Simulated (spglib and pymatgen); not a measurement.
Simulated powder pattern, Co Kα, λ = 1.79026 Å (kinematic, ideal powder, no thermal factors, no anomalous dispersion; the 14 strongest lines at most, above 1 %, up to 2θ = 90°):

```csv
2θ (°),I/Imax (%)
21.30,56
23.73,20
27.91,16
32.10,30
42.15,25
47.32,60
48.57,26
49.25,35
50.05,91
51.85,51
52.09,100
53.38,23
53.60,54
88.06,16
```

### Question
Which structure gives this pattern?
A. Zr3Mn8Al, P3m1 (No. 156), a = b = 5.2411 Å, c = 8.2845 Å, α = β = 90.00°, γ = 120.00°
B. MnAlGe, P4/nmm, origin choice 1 (No. 129), a = b = 3.8582 Å, c = 5.9852 Å, α = β = γ = 90.00°
C. MnAl2O4, Fd-3m, origin choice 1 (No. 227), a = b = c = 8.1867 Å, α = β = γ = 90.00°
D. MnAl12Fe, Amm2 (No. 38), a = 8.7065 Å, b = 7.4236 Å, c = 6.3901 Å, α = β = γ = 90.00°

### Answer
D, MnAl12Fe, Amm2 (No. 38), a = 8.7065 Å, b = 7.4236 Å, c = 6.3901 Å, α = β = γ = 90.00°

Other candidates: MnAlGe, DFT-relaxed, Materials Project mp-20757; Zr3Mn8Al, DFT-relaxed, Materials Project mp-1215704; MnAl2O4, DFT-relaxed, Materials Project mp-755882.

Structure: Materials Project mp-1221672, relaxed with DFT. Worked out with spglib and pymatgen to 0.01 Å.
